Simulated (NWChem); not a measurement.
|  | SMILES | formula | geometry optimised at |
|---|---|---|---|
| A | CB1COC1=O | C3H5BO2 | PBE-D3(BJ)/def2-SVP |
| B | [SeH]BC | CH5BSe | PBE-D3(BJ)/def2-SVP |
| C | O=C=N[Si](F)(Cl)Cl | CCl2FNOSi | PBE0/def2-SVP |
| D | F[Si]Cl | SiClF, singlet | PBE-D3(BJ)/def2-SVP |

Problem. Rank by dipole moment, lowest first, as NWChem gives it at KT2/6-31G*. Flexible species stand in one conformer each, which need not be the lowest.

Solution. C (0.28 D), B (0.60 D), D (1.33 D), A (4.39 D)
